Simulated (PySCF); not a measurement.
A family of related molecules: H2E=E'H2. All species are isolated molecules in the gas phase. One relaxed conformer stands for each flexible species; it need not be the lowest. Strings in code marks are SMILES.

Quantity: vertical ionisation energy (energy after one electron is removed minus that of the parent at the parent's geometry), in eV.

Case: `[SiH2]=[SiH2]`. Geometry of `[SiH2]=[SiH2]` (neutral, multiplicity 1, Å):

```xyz
6

Si     1.0546     0.1101     0.0340
Si    -1.0546    -0.1101    -0.0340
H      1.9550    -1.0388    -0.1510
H      1.6968     1.4246    -0.1227
H     -1.9550     1.0388     0.1510
H     -1.6968    -1.4246     0.1227
```

Give the vertical ionisation energy (energy after one electron is removed minus that of the parent at the parent's geometry) at the level PBE-D3(BJ)/def2-TZVP // CAM-B3LYP-D3(BJ)/def2-TZVP (PySCF).

8.08 eV.
